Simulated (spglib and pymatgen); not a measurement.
**TbCo3B2: a form to analyse**

```
CELL_PARAMETERS angstrom
      5.03689     0.00000     0.00000
     -2.51845     4.36207     0.00000
      0.00000     0.00000     2.92866
ATOMIC_POSITIONS crystal
  Tb 0.00000 0.00000 0.00000
  Co 0.50000 0.00000 0.50000
  Co 0.50000 0.50000 0.50000
  Co 0.00000 0.50000 0.50000
  B  0.33333 0.66667 0.00000
  B  0.66667 0.33333 0.00000
```

Convert this structure to an XYZ file.


```xyz
6
Lattice="5.0369 0.0000 0.0000 -2.5184 4.3621 0.0000 0.0000 0.0000 2.9287" Properties=species:S:1:pos:R:3 pbc="T T T"
Tb     0.0000     0.0000     0.0000
Co     2.5184     0.0000     1.4643
Co     1.2592     2.1810     1.4643
Co    -1.2592     2.1810     1.4643
B      0.0000     2.9080     0.0000
B      2.5184     1.4540     0.0000
```

The structure is the DFT-relaxed one (GGA, GGA+U or r2SCAN) of Materials Project entry mp-3040. Worked out with spglib and pymatgen to 0.01 Å.
